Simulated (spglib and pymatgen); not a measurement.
Space group P4/mmm (No. 123); a = 5.6972 Å, b = 5.6972 Å, c = 4.0457 Å, α = 90.00°, β = 90.00°, γ = 90.00°

```json
[
 {"atom": "Sr", "site": "2e", "symmetry": "mmm.", "x": "0.0000", "y": "0.5000", "z": "0.5000"},
 {"atom": "Nb", "site": "1c", "symmetry": "4/mmm", "x": "0.5000", "y": "0.5000", "z": "0.0000"},
 {"atom": "Fe", "site": "1a", "symmetry": "4/mmm", "x": "0.0000", "y": "0.0000", "z": "0.0000"},
 {"atom": "O", "site": "1b", "symmetry": "4/mmm", "x": "0.0000", "y": "0.0000", "z": "0.5000"},
 {"atom": "O", "site": "1d", "symmetry": "4/mmm", "x": "0.5000", "y": "0.5000", "z": "0.5000"},
 {"atom": "O", "site": "4j", "symmetry": "m.2m", "x": "0.2538", "y": "0.2538", "z": "0.0000"}
]
```

In the conventional cell, repeated periodically, the Sr atom at (0.0000, 0.5000, 0.5000) of the first cell is removed; no atom relaxes.

Problem. Which space group has the crystal after this change?

Solution. Orthorhombic, point group mmm (order 8, from 16), Pearson symbol oP9. (No energy is implied.) Sites in one of the equivalent settings:

Space group Pmmm (No. 47); a = 4.046 Å, b = c = 5.697 Å, α = β = γ = 90.00°

| atom | site | symmetry | x | y | z |
|---|---|---|---|---|---|
| Sr | 1f | mmm | 0.5000 | 0.5000 | 0.0000 |
| Nb | 1g | mmm | 0.0000 | 0.5000 | 0.5000 |
| Fe | 1a | mmm | 0.0000 | 0.0000 | 0.0000 |
| O | 1b | mmm | 0.5000 | 0.0000 | 0.0000 |
| O | 1h | mmm | 0.5000 | 0.5000 | 0.5000 |
| O | 4u | m.. | 0.0000 | 0.2538 | 0.2538 |

Coordinates from mp-1218744 of the Materials Project (computed, not measured). Analysis: spglib and pymatgen, 0.01 Å.
